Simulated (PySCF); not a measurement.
Gas-phase reaction: 3 CH₂Cl + 2 C₃H₇ (i-propyl) → CCl₃ + 2 C₄H₁₀ (isobutane)

Computed with PySCF and rigid-rotor harmonic-oscillator thermochemistry at 1 bar. † marks an energy on the PBE0/def2-TZVP geometry and frequencies; other levels use their own. MP2 and CCSD(T) freeze the core. 6-31G* has spherical d functions here. Open shells (unrestricted): CH₂Cl (multiplicity 2), C₃H₇ (i-propyl) (multiplicity 2), CCl₃ (multiplicity 2); the rest are closed-shell singlets. B3LYP is the form with VWN-RPA correlation. CH₂Cl: computed as isolated molecules; such fragments, hydroxides, amides, oligomers or adducts are transient or little studied in the gas. MP2 isn't extrapolated to the basis-set limit. CCSD(T) isn't extrapolated to the basis-set limit. Warning, point group unlike the PBE0 one: CH₂Cl (HF/6-31G*).

```json
[
 {"level": "B3LYP/def2-TZVP†", "ΔH°(298 K), kJ": "[?]"},
 {"level": "BLYP/def2-TZVP†", "ΔH°(298 K), kJ": "[?]"},
 {"level": "CCSD(T)/def2-SVP†", "ΔH°(298 K), kJ": "[?]"},
 {"level": "HF/6-31G*", "ΔH°(298 K), kJ": "-448"},
 {"level": "HF/def2-TZVP†", "ΔH°(298 K), kJ": "-438"},
 {"level": "M06-2X/def2-TZVP†", "ΔH°(298 K), kJ": "[?]"},
 {"level": "MP2/def2-SVP†", "ΔH°(298 K), kJ": "-765"},
 {"level": "PBE0/def2-TZVP", "ΔH°(298 K), kJ": "-667"},
 {"level": "r2SCAN/def2-TZVP†", "ΔH°(298 K), kJ": "-633"}
]
```

### Question
Fill in the missing entries.

### Answer

- B3LYP/def2-TZVP†, ΔH°(298 K), kJ: -629
- BLYP/def2-TZVP†, ΔH°(298 K), kJ: -609
- CCSD(T)/def2-SVP†, ΔH°(298 K), kJ: -721
- M06-2X/def2-TZVP†, ΔH°(298 K), kJ: -712
